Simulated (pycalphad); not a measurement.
**Effect of Al content in Mg-Al-Li**

CALPHAD calculation (pycalphad, COST 507 light-alloy database (1999)), 1 atm. The data set is of 1999 and partly superseded. Amounts are mole fractions of atoms. Diffusion is slow at the low end, where real alloys seldom reach equilibrium.

| alloy | liquidus (K) | first solid | solidus (K) | phases at 390 K |
|---|---|---|---|---|
| Mg-1.38Al-1.08Li (at.%) | 913 | hcp | 893 | hcp 0.98, ALLI 0.02 |
| Mg-2.75Al-1.08Li (at.%) | 905 | hcp | 864 | hcp 0.97, ALLI 0.02, ALMG_GAMMA 0.01 |
| Mg-4.13Al-1.08Li (at.%) | 897 | hcp | 834 | hcp 0.93, ALMG_GAMMA 0.05, ALLI 0.02 |
| Mg-5.5Al-1.08Li (at.%) | 890 | hcp | 805 | hcp 0.90, ALMG_GAMMA 0.08, ALLI 0.02 |

Database names, with the compositions (at.%) that they take in these runs: ALLI: Al 50 Li 49; ALMG_GAMMA: Mg 59 Al 41.
